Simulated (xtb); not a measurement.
Cl3Gd, multiplicity 8, geometry from GFN2-xTB (such geometries of metal compounds can be far from the true shape) (GFN-xTB holds the 4f electrons in the core, so unpaired electrons go into valence orbitals and the state isn't the physical one); GFN0-xTB with GBSA(methanol) (xtb).

xtb was given this input:
```
$ xtb mol.xyz --gfn 0 --uhf 7 --gbsa methanol --json

# file mol.xyz
4

Gd     0.28229542    -0.04901644    -0.05476300
Cl     2.69267389    -0.56285466    -0.58782680
Cl    -1.79896448    -0.35027554     1.45095180
Cl    -1.95646863     1.09766270    -0.65695841
```

### Question
Write the output that xtb gives for this input, abridged.

### Answer

```
   ID    Z sym.   atoms
    1   64 Gd     1
    2   17 Cl     2-4

           -------------------------------------------------
          |                Calculation Setup                |
           -------------------------------------------------

           -------------------------------------------------
          |                 G F N 0 - x T B                 |
           -------------------------------------------------

      * Solvation model:               GBSA
        Solvent                        methanol
        Parameter file                 internal GFN2-xTB/GBSA
        Dielectric constant                3.2700E+01
        Reference state                gsolv [1 M gas/solution]
        Free energy shift                  3.3569E-03 Eh       2.1065E+00 kcal/mol
        Temperature                        2.9815E+02 K
        Density                            7.9200E-01 kg/L
        Solvent mass                       3.2040E+01 g/mol
        Interaction kernel             Still
        Born radius scaling (c1)           1.6087E+00
        Born radii integrator          GBOBC
        Born offset                        5.6550E-04 a0       1.0686E-03 AA
        H-bond correction              true
        Ion screening                  false
        Surface tension                    1.0000E-05 Eh       1.5569E+01 dyn/cm
        Grid points                               230 per atom

          ...................................................
          :                      SETUP                      :
          :.................................................:
          :  # basis functions                  40          :
          :  # atomic orbitals                  36          :
          :  # shells                           12          :
          :  # electrons                        24          :
          :  electronic temp.          300.0000000     K    :
          :  accuracy                    1.0000000          :
          :  -> integral cutoff          0.2500000E+02      :
          :  -> integral neglect         0.1000000E-07      :
          ...................................................

         :::::::::::::::::::::::::::::::::::::::::::::::::::::
         ::                     SUMMARY                     ::
         :::::::::::::::::::::::::::::::::::::::::::::::::::::
         :: total energy             -13.738922794913 Eh    ::
         :: total w/o Gsasa/hb       -13.737044544106 Eh    ::
         :: gradient norm              0.065988269674 Eh/a0 ::
         :: HOMO-LUMO gap              0.284689890078 eV    ::
         ::.................................................::
         :: H0 energy                -13.596349312671 Eh    ::
         :: repulsion energy           0.004700523519 Eh    ::
         :: electrostat energy        -0.146231918965 Eh    ::
         :: -> Gsolv                   0.000000000000 Eh    ::
         ::    -> Gsasa               -0.005235180330 Eh    ::
         ::    -> Gshift               0.003356929523 Eh    ::
         :: dispersion energy         -0.001042086796 Eh    ::
         :: short-range corr.          0.000000000000 Eh    ::
         :: add. restraining           0.000000000000 Eh    ::
         :: total charge               0.000000000000 e     ::
         :::::::::::::::::::::::::::::::::::::::::::::::::::::

           -------------------------------------------------
          |                Property Printout                |
           -------------------------------------------------

    * Orbital Energies and Occupations

         #    Occupation            Energy/Eh            Energy/eV
      -------------------------------------------------------------
         1        2.0000           -0.9814349             -26.7062
       ...           ...                  ...                  ...
         3        2.0000           -0.9771595             -26.5899
         4        2.0000           -0.4904201             -13.3450
         5        2.0000           -0.4746819             -12.9168
         6        2.0000           -0.4600727             -12.5192
         7        1.9912           -0.4491309             -12.2215
         8        1.9224           -0.4469961             -12.1634
         9        1.9050           -0.4467861             -12.1577
        10        1.1749           -0.4431705             -12.0593
        11        1.0066           -0.4398748             -11.9696
        12        1.0000           -0.3971735             -10.8076
        13        1.0000           -0.3182988              -8.6614
        14        0.9995           -0.2940971              -8.0028
        15        0.9962           -0.2922052              -7.9513 (HOMO)
        16        0.0043           -0.2817431              -7.6666 (LUMO)
        17                         -0.2432044              -6.6179
        18                         -0.0873080              -2.3758
        19                         -0.0660894              -1.7984
        20                         -0.0646963              -1.7605
        21                         -0.0631467              -1.7183
        22                         -0.0629451              -1.7128
        23                         -0.0602531              -1.6396
        24                         -0.0601883              -1.6378
        25                         -0.0598723              -1.6292
        26                         -0.0565818              -1.5397
       ...                                ...                  ...
        36                          0.7494766              20.3943
      -------------------------------------------------------------
                  HL-Gap            0.0104622 Eh            0.2847 eV
             Fermi-level            0.0000000 Eh            0.0000 eV

     #   Z          covCN         q      C6AA      α(0)
     1  64 Gd       2.146     1.106   306.034    40.234
     2  17 Cl       0.717    -0.458   111.811    16.161
     3  17 Cl       1.325    -0.324   107.479    15.848
     4  17 Cl       1.325    -0.324   107.479    15.848

 Mol. C6AA /au·bohr⁶  :       2316.170592
 Mol. C8AA /au·bohr⁸  :     189218.231102
 Mol. α(0) /au        :         88.090912

Wiberg/Mayer (AO) data.
largest (>0.10) Wiberg bond orders for each atom

 ---------------------------------------------------------------------------
     #   Z sym  total        # sym  WBO       # sym  WBO       # sym  WBO
 ---------------------------------------------------------------------------
     1  64 Gd   1.153 --     2 Cl   0.489     4 Cl   0.332     3 Cl   0.332
     2  17 Cl   0.516 --     1 Gd   0.489
     3  17 Cl   1.626 --     4 Cl   1.280     1 Gd   0.332
     4  17 Cl   1.626 --     3 Cl   1.280     1 Gd   0.332
 ---------------------------------------------------------------------------

Topologies differ in total number of bonds
Writing topology from bond orders to xtbtopo.mol

 dipole moment from electron density (au)
     X       Y       Z
  -7.3783   1.4833   1.5702  total (Debye):   19.541

           -------------------------------------------------
          | TOTAL ENERGY              -13.738922794913 Eh   |
          | GRADIENT NORM               0.065988269674 Eh/α |
          | HOMO-LUMO GAP               0.284689890078 eV   |
           -------------------------------------------------

normal termination of xtb
```
